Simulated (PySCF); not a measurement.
Gas-phase reaction: 3 CuCl ⇌ Cu3Cl3

Computed with PySCF and rigid-rotor harmonic-oscillator thermochemistry at 1 bar. Table values come from the NASA 1993 polynomials. † marks an energy on the PBE0/def2-TZVP geometry and frequencies. All species are closed-shell singlets. Cu: all electrons, no relativistic terms. The table's entry may be an old estimate for CuCl, Cu3Cl3 (not checked at source).

HF/def2-TZVP† gives ΔH°(298 K) = -324.5 kJ.

Question: What does ωB97X-V/def2-TZVP† give, and where does the table lie?

Answer: ωB97X-V/def2-TZVP†: -527.4 kJ. Table: -531.8 kJ.
